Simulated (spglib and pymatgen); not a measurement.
HgPd3 in P6₃/mmc

Space group P6₃/mmc (No. 194); a = b = 5.6805 Å, c = 4.6661 Å, α = β = 90.00°, γ = 120.00°

| atom | site | symmetry | x | y | z |
|---|---|---|---|---|---|
| Hg | 2d | -6m2 | 0.6667 | 0.3333 | 0.2500 |
| Pd | 6h | mm2 | 0.1645 | 0.3291 | 0.2500 |

Do the factor-group analysis of the Γ-point phonons.

Point group 6/mmm, 8 atoms in the primitive cell, 24 modes. Γ = A1g + A2g + 2B1g + E1g + 3E2g + 2A2u + B1u + B2u + 3E1u + E2u. Acoustic: A2u + E1u. IR active: A2u + 2E1u. Raman active: A1g + E1g + 3E2g. Silent: A2g + 2B1g + B1u + B2u + E2u. (Labels as in phonopy's character tables, standard setting.)

Structure: Materials Project mp-977129, relaxed with DFT. Analysis: spglib and pymatgen, 0.01 Å.
